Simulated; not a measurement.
CH3Al, SMILES `[CH][AlH2]` (excited singlet) (charge 0, multiplicity 1). This singlet is an excited state, 0.80 eV above the relaxed triplet at the level composite: frozen-core CCSD(T) with HF/cc-pVQZ and the correlation energy extrapolated as X^-3 from cc-pVTZ and cc-pVQZ, plus CCSDT(Q) minus CCSD(T) in cc-pVDZ // PBE0-D3(BJ)/def2-TZVP.

Cartesian coordinates (Å):
```xyz
5

C      1.1558    -0.1065    -0.0030
Al    -0.6818     0.0621     0.0143
H      2.2313    -0.1991    -0.0979
H     -1.2216     1.5439     0.1470
H     -1.4837    -1.3003    -0.0604
```
Charge 0, spin multiplicity 1.

The restricted HF start is unstable towards unrestricted orbitals.

Q: Give the natural occupations of the active orbitals, the CASSCF energy and the corrected energy for the program with frozen-core fic-MRCISD+Q@CASSCF(10e,11o)/cc-pVTZ // PBE0-D3(BJ)/def2-TZVP.

A: 
```yaml
natural_occupations: 1.98, 1.98, 1.97, 1.96, 1.95, 0.04, 0.04, 0.03, 0.02, 0.02, 0.01
CASSCF energy: -281.5048 Ha
corrected_energy: -281.6545 Ha
weight_of_the_reference: 0.940
```
